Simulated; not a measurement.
The work function (top / bottom face where they differ) in a series of structures.

Cell A: a slab of TiN (rock salt, Fm-3m) cut along (100), 72 atoms, square cell of 9.01 Å (81.2 Å²), symmetry P4/nmm, 6.4 Å thick under 16 Å of vacuum, in-plane vectors held at the crystal's; planes from bottom to top: Ti9N9 × 4; all atoms within 0.5 Å of the crystal's sites, so no reconstruction; partly filled levels (a metallic host or states in the gap) with PBE; spin state with PBE: run without spin, k-point mesh 3×3×1.
```yaml
crystal:
  lattice:
    - [9.00931, 0.00000, 0.00000]
    - [0.00000, 9.00931, 0.00000]
    - [0.00000, 0.00000, 22.37055]
  atoms:
    - { symbol: Ti, position: [0.00000, 0.00000, 0.36377] }
    - { symbol: N, position: [0.16667, 0.16667, 0.35602] }
    - { symbol: N, position: [0.00000, 0.00000, 0.45106] }
    - { symbol: Ti, position: [0.16667, 0.16667, 0.45524] }
    - { symbol: Ti, position: [0.00000, 0.00000, 0.54476] }
    - { symbol: N, position: [0.16667, 0.16667, 0.54894] }
    - { symbol: N, position: [0.00000, 0.00000, 0.64398] }
    - { symbol: Ti, position: [0.16667, 0.16667, 0.63623] }
    - { symbol: Ti, position: [0.00000, 0.33333, 0.36377] }
    - { symbol: N, position: [0.16667, 0.50000, 0.35602] }
    - { symbol: N, position: [0.00000, 0.33333, 0.45106] }
    - { symbol: Ti, position: [0.16667, 0.50000, 0.45524] }
    - { symbol: Ti, position: [0.00000, 0.33333, 0.54476] }
    - { symbol: N, position: [0.16667, 0.50000, 0.54894] }
    - { symbol: N, position: [0.00000, 0.33333, 0.64398] }
    - { symbol: Ti, position: [0.16667, 0.50000, 0.63623] }
    - { symbol: Ti, position: [0.00000, 0.66667, 0.36377] }
    - { symbol: N, position: [0.16667, 0.83333, 0.35602] }
    - { symbol: N, position: [0.00000, 0.66667, 0.45106] }
    - { symbol: Ti, position: [0.16667, 0.83333, 0.45524] }
    - { symbol: Ti, position: [0.00000, 0.66667, 0.54476] }
    - { symbol: N, position: [0.16667, 0.83333, 0.54894] }
    - { symbol: N, position: [0.00000, 0.66667, 0.64398] }
    - { symbol: Ti, position: [0.16667, 0.83333, 0.63623] }
    - { symbol: Ti, position: [0.33333, 0.00000, 0.36377] }
    - { symbol: N, position: [0.50000, 0.16667, 0.35602] }
    - { symbol: N, position: [0.33333, 0.00000, 0.45106] }
    - { symbol: Ti, position: [0.50000, 0.16667, 0.45524] }
    - { symbol: Ti, position: [0.33333, 0.00000, 0.54476] }
    - { symbol: N, position: [0.50000, 0.16667, 0.54894] }
    - { symbol: N, position: [0.33333, 0.00000, 0.64398] }
    - { symbol: Ti, position: [0.50000, 0.16667, 0.63623] }
    - { symbol: Ti, position: [0.33333, 0.33333, 0.36377] }
    - { symbol: N, position: [0.50000, 0.50000, 0.35602] }
    - { symbol: N, position: [0.33333, 0.33333, 0.45106] }
    - { symbol: Ti, position: [0.50000, 0.50000, 0.45524] }
    - { symbol: Ti, position: [0.33333, 0.33333, 0.54476] }
    - { symbol: N, position: [0.50000, 0.50000, 0.54894] }
    - { symbol: N, position: [0.33333, 0.33333, 0.64398] }
    - { symbol: Ti, position: [0.50000, 0.50000, 0.63623] }
    - { symbol: Ti, position: [0.33333, 0.66667, 0.36377] }
    - { symbol: N, position: [0.50000, 0.83333, 0.35602] }
    - { symbol: N, position: [0.33333, 0.66667, 0.45106] }
    - { symbol: Ti, position: [0.50000, 0.83333, 0.45524] }
    - { symbol: Ti, position: [0.33333, 0.66667, 0.54476] }
    - { symbol: N, position: [0.50000, 0.83333, 0.54894] }
    - { symbol: N, position: [0.33333, 0.66667, 0.64398] }
    - { symbol: Ti, position: [0.50000, 0.83333, 0.63623] }
    - { symbol: Ti, position: [0.66667, 0.00000, 0.36377] }
    - { symbol: N, position: [0.83333, 0.16667, 0.35602] }
    - { symbol: N, position: [0.66667, 0.00000, 0.45106] }
    - { symbol: Ti, position: [0.83333, 0.16667, 0.45524] }
    - { symbol: Ti, position: [0.66667, 0.00000, 0.54476] }
    - { symbol: N, position: [0.83333, 0.16667, 0.54894] }
    - { symbol: N, position: [0.66667, 0.00000, 0.64398] }
    - { symbol: Ti, position: [0.83333, 0.16667, 0.63623] }
    - { symbol: Ti, position: [0.66667, 0.33333, 0.36377] }
    - { symbol: N, position: [0.83333, 0.50000, 0.35602] }
    - { symbol: N, position: [0.66667, 0.33333, 0.45106] }
    - { symbol: Ti, position: [0.83333, 0.50000, 0.45524] }
    - { symbol: Ti, position: [0.66667, 0.33333, 0.54476] }
    - { symbol: N, position: [0.83333, 0.50000, 0.54894] }
    - { symbol: N, position: [0.66667, 0.33333, 0.64398] }
    - { symbol: Ti, position: [0.83333, 0.50000, 0.63623] }
    - { symbol: Ti, position: [0.66667, 0.66667, 0.36377] }
    - { symbol: N, position: [0.83333, 0.83333, 0.35602] }
    - { symbol: N, position: [0.66667, 0.66667, 0.45106] }
    - { symbol: Ti, position: [0.83333, 0.83333, 0.45524] }
    - { symbol: Ti, position: [0.66667, 0.66667, 0.54476] }
    - { symbol: N, position: [0.83333, 0.83333, 0.54894] }
    - { symbol: N, position: [0.66667, 0.66667, 0.64398] }
    - { symbol: Ti, position: [0.83333, 0.83333, 0.63623] }
```

Cell B: a slab of TiN (rock salt, Fm-3m) cut along (100), 85 atoms, square cell of 9.01 Å (81.2 Å²), symmetry P1, 10.6 Å thick under 17 Å of vacuum, in-plane vectors held at the crystal's; planes from bottom to top: Ti9N9 × 4 | AlH2 | C3H4 | H2 | H; added, foreign or displaced atoms, above the top plane: C3H9Al bound through Al to 1 N at 1.97 Å; partly filled levels (a metallic host or states in the gap) with PBE; spin state with PBE: run without spin, k-point mesh 3×3×1.
```xyz
85
Lattice="9.0093 0.0000 0.0000 0.0000 9.0093 0.0000 0.0000 0.0000 27.0649" Properties=species:S:1:pos:R:3 pbc="T T T"
Ti     0.0644     0.1950     8.2331
N      1.5685     1.6989     8.0707
N      0.0635     0.1947    10.1882
Ti     1.5639     1.6958    10.2926
Ti     0.0627     0.1959    12.2775
N      1.5661     1.6966    12.3844
N      0.0629     0.1941    14.5017
Ti     1.5203     1.6616    14.3365
Ti     0.0638     3.1978     8.2375
N      1.5685     4.6965     8.0706
N      0.0624     3.1978    10.1915
Ti     1.5639     4.6998    10.2924
Ti     0.0655     3.1978    12.2852
N      1.5662     4.6992    12.3845
N      0.0556     3.1978    14.4763
Ti     1.5205     4.7341    14.3365
Ti     0.0644     6.2005     8.2331
N      1.5661     7.7024     8.0580
N      0.0636     6.2008    10.1882
Ti     1.5603     7.7024    10.2691
Ti     0.0627     6.1999    12.2775
N      1.5674     7.7025    12.3706
N      0.0630     6.2017    14.5017
Ti     1.5782     7.7027    14.3227
Ti     3.0675     0.1958     8.2388
N      4.5668     1.6983     8.0717
N      3.0670     0.1948    10.1960
Ti     4.5664     1.6968    10.2998
Ti     3.0771     0.2072    12.2988
N      4.5688     1.6959    12.3957
N      3.0573     0.1808    14.4806
Ti     4.6103     1.6444    14.4115
Ti     3.0667     3.1978     8.2521
N      4.5668     4.6971     8.0716
N      3.0680     3.1978    10.2203
Ti     4.5664     4.6989    10.2999
Ti     3.0855     3.1978    12.3350
N      4.5688     4.6999    12.3954
N      3.0541     3.1980    14.6144
Ti     4.6103     4.7516    14.4112
Ti     3.0674     6.1997     8.2388
N      4.5680     7.7025     8.0618
N      3.0670     6.2009    10.1960
Ti     4.5698     7.7024    10.2761
Ti     3.0770     6.1887    12.2989
N      4.5677     7.7026    12.3707
N      3.0573     6.2152    14.4807
Ti     4.5551     7.7028    14.3242
Ti     6.0676     0.1969     8.2347
N      7.5695     1.6971     8.0609
N      6.0685     0.1959    10.1906
Ti     7.5732     1.6932    10.2735
Ti     6.0617     0.2023    12.2927
N      7.5692     1.6983    12.3717
N      6.0851     0.1803    14.4849
Ti     7.5757     1.7099    14.3251
Ti     6.0679     3.1978     8.2410
N      7.5695     4.6984     8.0609
N      6.0683     3.1978    10.2016
Ti     7.5732     4.7024    10.2735
Ti     6.0464     3.1978    12.3162
N      7.5692     4.6975    12.3716
N      6.0875     3.1980    14.4942
Ti     7.5757     4.6858    14.3250
Ti     6.0676     6.1986     8.2346
N      7.5709     7.7024     8.0619
N      6.0685     6.1997    10.1905
Ti     7.5743     7.7024    10.2809
Ti     6.0618     6.1936    12.2925
N      7.5707     7.7025    12.3683
N      6.0853     6.2156    14.4844
Ti     7.5730     7.7025    14.3232
Al     3.3600     3.1984    16.5611
C      4.4153     4.8543    17.0754
H      4.8681     4.4614    18.0033
H      5.2647     5.3565    16.5823
H      3.7128     5.6486    17.3648
C      1.6196     3.2025    17.5375
H      0.9857     2.3190    17.3574
H      1.8411     3.2102    18.6187
H      0.9867     4.0843    17.3456
C      4.4095     1.5390    17.0763
H      4.8495     1.9288    18.0116
H      3.7091     0.7390    17.3534
H      5.2679     1.0469    16.5888
```

Cell C: a slab of TiN (rock salt, Fm-3m) cut along (100), 85 atoms, square cell of 9.01 Å (81.2 Å²), symmetry P1, 10.4 Å thick under 16 Å of vacuum, in-plane vectors held at the crystal's; planes from bottom to top: Ti9N9 × 4 | C3H9Al; added, foreign or displaced atoms, above the top plane: C2H6Al bound through Al to 1 N at 1.92 Å; CH3 bound through C to 1 Ti at 2.17 Å; partly filled levels (a metallic host or states in the gap) with PBE; spin state with PBE: run without spin, k-point mesh 3×3×1.
```
CELL_PARAMETERS angstrom
      9.00931     0.00000     0.00000
      0.00000     9.00931     0.00000
      0.00000     0.00000    26.10524
ATOMIC_POSITIONS crystal
  Ti 0.00124 0.99558 0.31066
  N  0.16818 0.16326 0.30484
  N  0.00157 0.99580 0.38576
  Ti 0.16752 0.16351 0.39021
  Ti 0.00550 0.99326 0.46636
  N  0.16804 0.16241 0.47014
  N  0.00010 0.99608 0.55018
  Ti 0.16243 0.15744 0.54553
  Ti 0.00136 0.32954 0.31092
  N  0.16809 0.49576 0.30441
  N  0.00097 0.32960 0.38564
  Ti 0.16782 0.49563 0.38944
  Ti 0.00225 0.32944 0.46590
  N  0.16795 0.49634 0.46962
  N  0.00006 0.32971 0.55047
  Ti 0.16381 0.49992 0.54457
  Ti 0.00162 0.66276 0.31070
  N  0.16783 0.82983 0.30252
  N  0.00137 0.66333 0.38579
  Ti 0.16730 0.82944 0.38713
  Ti 0.00448 0.66628 0.46560
  N  0.16784 0.82966 0.46923
  N  0.00008 0.66197 0.54966
  Ti 0.16993 0.82815 0.55646
  Ti 0.33375 0.99654 0.31091
  N  0.50060 0.16342 0.30395
  N  0.33393 0.99616 0.38620
  Ti 0.50038 0.16352 0.38848
  Ti 0.33234 0.99391 0.46653
  N  0.50086 0.16205 0.47018
  N  0.33468 0.99456 0.55020
  Ti 0.50760 0.15658 0.54688
  Ti 0.33480 0.32941 0.31113
  N  0.50088 0.49597 0.30464
  N  0.33477 0.32928 0.38688
  Ti 0.50093 0.49596 0.39012
  Ti 0.33653 0.32801 0.46972
  N  0.50068 0.49675 0.46997
  N  0.33212 0.33237 0.55329
  Ti 0.50679 0.50138 0.54578
  Ti 0.33390 0.66278 0.31089
  N  0.50134 0.82925 0.30445
  N  0.33413 0.66303 0.38597
  Ti 0.50208 0.82922 0.38951
  Ti 0.33109 0.66574 0.46637
  N  0.50078 0.82957 0.46969
  N  0.33495 0.66343 0.54967
  Ti 0.49980 0.82947 0.54470
  Ti 0.66699 0.99699 0.31088
  N  0.83454 0.16281 0.30408
  N  0.66774 0.99638 0.38572
  Ti 0.83466 0.16249 0.38900
  Ti 0.66657 0.99706 0.46540
  N  0.83518 0.16229 0.46944
  N  0.66886 0.99562 0.55133
  Ti 0.83434 0.16446 0.54411
  Ti 0.66749 0.32980 0.31104
  N  0.83399 0.49612 0.30388
  N  0.66739 0.32958 0.38607
  Ti 0.83449 0.49649 0.38885
  Ti 0.66656 0.32835 0.46594
  N  0.83499 0.49638 0.46928
  N  0.67019 0.32943 0.55013
  Ti 0.83467 0.49469 0.54373
  Ti 0.66794 0.66282 0.31080
  N  0.83434 0.82947 0.30433
  N  0.66772 0.66262 0.38545
  Ti 0.83398 0.82992 0.38954
  Ti 0.66675 0.66214 0.46637
  N  0.83464 0.82961 0.46943
  N  0.66940 0.66344 0.55095
  Ti 0.83528 0.82947 0.54425
  Al 0.36385 0.31213 0.62571
  C  0.47583 0.48159 0.65673
  H  0.53848 0.43282 0.68886
  H  0.39758 0.56311 0.67273
  H  0.55985 0.54588 0.63532
  C  0.19148 0.23176 0.66440
  H  0.11288 0.32041 0.67469
  H  0.23388 0.18363 0.70033
  H  0.12701 0.14179 0.64640
  C  0.16604 0.81759 0.63961
  H  0.16404 0.70163 0.65297
  H  0.26473 0.87133 0.65623
  H  0.06736 0.87310 0.65553
```

All numbers come from an electronic-structure code, plane waves with PAW, the program's default PAW set, cutoff 420 eV, 500 eV for r2SCAN. The structures are at rest with PBE, within the held lattices; other levels are single points on them. Neutral cells; Fermi-Dirac smearing of at most 0.05 eV in the solids, energies taken to zero width. The lattices are those relaxed with PBE, so at other levels the solids can be strained, which adds to the spread. Larger cells are relaxed from a start prepared with the learned potential CHGNet, on a coarser mesh till forces fall under 0.03 eV/Å, which some starts already meet. Cells are local rest points, mostly with their start's symmetry. Values are for these cell sizes. A dispersion term ran beside these levels; it doesn't touch the electrons. Vacuum level less Fermi level; the slabs are metallic.

Problem. Predict the work function (top / bottom face where they differ) (eV) of each cell with PBE.

Solution. 
```csv
cell,PBE
A,2.79
B,3.28 / 2.82
C,3.56 / 2.87
```

With PBE the top face's value is lowest for A and highest for C.

Problem. How do the other levels compare?

Solution. 
| system | r2SCAN |
|---|---|
| A | 2.70 |
| B | 3.22 / 2.73 |
| C | 3.53 / 2.78 |

With r2SCAN the top face's value is lowest for A and highest for C.
